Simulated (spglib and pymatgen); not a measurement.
**Cs$_{3}$H$_{5}$Pt structure problem**

Space group P4/mbm (No. 127); a = b = 8.164 Å, c = 6.247 Å, α = β = γ = 90.00°

```csv
atom,site,symmetry,x,y,z
Cs,2a,4/m..,0.0000,0.0000,0.0000
Cs,4h,m.2m,0.3155,0.1845,0.5000
H,2b,4/m..,0.5000,0.5000,0.5000
H,8k,..m,0.1021,0.3979,0.1850
Pt,2d,m.mm,0.0000,0.5000,0.0000
```

**Question.** Which lines does a powder of this crystal give with Cu Kα1 radiation (λ = 1.54056 Å)?

**Answer.** Simulated powder pattern, Cu Kα1, λ = 1.54056 Å (kinematic, ideal powder, no thermal factors, no anomalous dispersion; the 30 strongest lines at most, above 1 %, up to 2θ = 90°):

```tsv
2θ (°)	d (Å)	I/Imax (%)	hkl
15.34	5.773	7.7	(110)
21.75	4.082	7.0	(200)
24.36	3.651	14	(210)
26.06	3.417	100	(201)
28.29	3.152	20	(211)
28.55	3.123	27	(002)
30.96	2.886	26	(220)
34.19	2.620	8.2	(221)
37.67	2.386	8.3	(311)
37.88	2.373	9.3	(212)
42.62	2.120	21	(222)
44.35	2.041	4.4	(400)
45.79	1.980	4.9	(410)
46.79	1.940	9.6	(401)
48.17	1.887	8.2	(411)
49.07	1.855	18	(203)
49.92	1.825	7.8	(420)
52.16	1.752	12	(421)
53.60	1.709	5.3	(402)
54.85	1.672	5.5	(412)
56.09	1.638	4.2	(332)
58.52	1.576	9.8	(422)
68.22	1.374	5.3	(224)
68.27	1.373	5.2	(423)
68.64	1.366	4.3	(531)
75.09	1.264	8.7	(621)
76.27	1.247	5.5	(602)
80.30	1.195	4.3	(205)
80.95	1.187	3.9	(424)
89.19	1.097	6.0	(623)
```

Structure: Materials Project mp-643005, relaxed with DFT. Worked out with spglib and pymatgen to 0.01 Å.
